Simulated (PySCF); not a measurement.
Gas-phase reaction: SnH2 + 4 HCl → SnCl4 + 6 H

Computed with PySCF (xtb for GFN2) and rigid-rotor harmonic-oscillator thermochemistry at 1 bar. † marks an energy on the PBE0/def2-TZVP geometry and frequencies; other levels use their own. CCSD(T) freezes the core. Open shells (unrestricted): H (multiplicity 2); the rest are closed-shell singlets. GFN2 has no spin-polarisation term. B3LYP is the form with VWN-RPA correlation. Sn: scalar-relativistic def2 core potential, no spin-orbit coupling. SnH2: computed as isolated molecules; such fragments, hydroxides, amides, oligomers or adducts are transient or little studied in the gas. CCSD(T) isn't extrapolated to the basis-set limit.

```
level                ΔH°(298 K), kJ
-------------------  --------------
B3LYP/def2-TZVP†                ___
CCSD(T)/def2-TZVPP†             954
GFN2-xTB                       1277
LDA/def2-TZVP†                  ___
ωB97X-V/def2-TZVP†              907
```

### Question
Fill in the missing entries.

### Answer

- B3LYP/def2-TZVP†, ΔH°(298 K), kJ: 983
- LDA/def2-TZVP†, ΔH°(298 K), kJ: 991
